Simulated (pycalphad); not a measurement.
All values are pycalphad results on the COST 507 light-alloy database (1999) (1 atm), not direct measurements. The data set is of 1999 and partly superseded. Kinetics are ignored, which matters at the lower temperatures.

**Question.** How does the equilibrium phase assembly of Al-8.89Cu-15.28Mg (at.%) change on cooling from 1100 K to 350 K?

**Answer.** 
```tsv
T (K)	phases above	phases below
801.6	liquid	fcc + liquid
777.0	fcc + liquid	fcc + liquid + SPHASE
749.8	fcc + liquid + SPHASE	fcc + SPHASE
727.6	fcc + SPHASE	fcc + SPHASE + TAU
```
Changes were sought between steps of 25 K, so a narrower field can be missed.

Database names, with the compositions (at.%) that they take in these runs: SPHASE: Al 50 Cu 25 Mg 25; TAU: Al 49-52 Mg 39 Cu 8-11.
